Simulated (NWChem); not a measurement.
```
                 SMILES   formula  geometry optimised at
-  --------------------  --------  ---------------------
A           [F][BiH][F]     BiHF2          PBE0/def2-SVP
B          CS[Te][SiH3]  CH6SSiTe    PBE-D3(BJ)/def2-SVP
C     [S]([Cu]<-[OH2])C   CH5CuOS          PBE0/def2-SVP
D  [OH][Al]([F])[N]=C=O  CHAlFNO2          PBE0/def2-SVP
```

Q: Rank by dipole moment, lowest first, as NWChem gives it at TPSS/def2-SVP; def2 core potentials past Kr. Flexible species stand in one conformer each, which need not be the lowest.

A: B (1.50 D), D (2.18 D), A (4.11 D), C (7.25 D)
